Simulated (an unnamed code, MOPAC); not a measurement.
Dissociation curve of CH (cation, charge +1), singlet.

Levels of theory: AM1, restricted, heats of formation (MOPAC); UMP2 = unnamed code with MP2 on UHF/aug-cc-pVDZ, frozen core; RCCSD = CCSD on RHF/aug-cc-pVDZ, frozen core (unnamed code); CASSCF(4,5)/aug-cc-pVDZ (unnamed code).

Energies are in eV, each relative to the lowest point of its own curve near equilibrium.

```tsv
R / Å	AM1	UMP2	RCCSD	CASSCF(4,5)
0.85	1.590	2.207	2.297	2.311
0.91	0.864	1.202	1.274	1.289
0.95	0.524	0.745	0.805	0.819
1.04	0.091	0.163	0.195	0.204
1.09	0.006	0.033	0.049	0.054
1.10	0.000	0.019	0.032	0.036
1.14	0.005	0.000	0.000	0.000
1.18	0.051	0.027	0.014	0.010
1.20	0.088	0.055	?	0.029
1.27	0.273	0.212	0.167	0.152
1.34	0.524	0.434	0.363	0.339
1.42	0.863	0.737	0.634	0.599
1.54	1.428	1.236	1.080	1.029
1.70	2.206	2.084	1.674	1.603
1.87	2.976	2.802	2.245	2.149
2.06	3.715	3.145	2.776	2.648
2.28	?	3.318	—	3.072
2.51	?	3.438	—	3.367
2.82	?	3.542	—	3.592
3.05	5.723	3.591	—	—
3.48	6.004	3.642	—	—
3.93	?	?	—	—
4.59	6.263	3.682	—	—
```

**Question.** What belongs in the gaps?

**Answer.** 
- 1.20, RCCSD: 0.035
- 2.28, AM1: 4.403
- 2.51, AM1: 4.956
- 2.82, AM1: 5.471
- 3.93, AM1: 6.156
- 3.93, UMP2: 3.667

A dash means that the run gave no value there, or that the column was ended at a point which the program doubted or which failed a test of continuity chosen for this set; such a test can also cut sound points.

The restricted form behind AM1 keeps the bonding electrons paired and can't separate into open-shell fragments. The unrestricted determinant behind UMP2 is spin-contaminated at 0.85 to 4.59 Å (<S²> up to 1.1, against 0.00 for a pure singlet). The T1 diagnostic of CCSD on the restricted reference of RCCSD exceeds 0.045 at 2.06 to 4.59 Å. The natural occupations jump between 2.82 and 3.05 Å in the active space behind CASSCF(4,5).
